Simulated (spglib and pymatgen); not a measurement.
```cif
data_Al24Mn4
_chemical_formula_sum 'Mn4 Al24'
_space_group_name_H-M_alt 'Cmcm'
_space_group_IT_number 63
_space_group_name_Hall '-C 2c 2'
_cell_length_a 7.46275
_cell_length_b 6.38409
_cell_length_c 8.75734
_cell_angle_alpha 90.000
_cell_angle_beta 90.000
_cell_angle_gamma 90.000
loop_
_space_group_symop_operation_xyz
  'x, y, z'
  '-x, -y, -z'
  '-x, -y, z+1/2'
  'x, y, -z+1/2'
  'x, -y, -z'
  '-x, y, z'
  '-x, y, -z+1/2'
  'x, -y, z+1/2'
  'x+1/2, y+1/2, z'
  '-x+1/2, -y+1/2, -z'
  '-x+1/2, -y+1/2, z+1/2'
  'x+1/2, y+1/2, -z+1/2'
  'x+1/2, -y+1/2, -z'
  '-x+1/2, y+1/2, z'
  '-x+1/2, y+1/2, -z+1/2'
  'x+1/2, -y+1/2, z+1/2'
loop_
_atom_site_label
_atom_site_type_symbol
_atom_site_symmetry_multiplicity
_atom_site_Wyckoff_symbol
_atom_site_fract_x
_atom_site_fract_y
_atom_site_fract_z
_atom_site_occupancy
Mn1 Mn 4 c 0.00000 0.45852 0.25000 1
Al1 Al 8 g 0.31645 0.28725 0.25000 1
Al2 Al 8 e 0.32679 0.00000 0.00000 1
Al3 Al 8 f 0.00000 0.14183 0.10044 1
```

Question: Describe the stacking of atomic layers parallel to (010) and the surface mesh of an ideal cut.

Answer: Surface mesh 7.463 Å × 8.757 Å, angle 90.0°, area 65.35 Å². The stacking repeats (up to a lateral shift) every 3.192 Å. Layers (atoms within 0.1 Å grouped), per mesh:

```
layer  height (Å)  atoms  gap to next (Å)
-----  ----------  -----  ---------------
1            0.00     Mn             0.26
2            0.26    Al4             0.26
3            0.53     Mn             0.64
4            1.17    Al2             0.45
5            1.62    Al2             0.48
6            2.10    Al2             0.45
7            2.55    Al2             0.64
```

Structure: Materials Project mp-173, relaxed with DFT. Worked out with spglib and pymatgen to 0.01 Å.
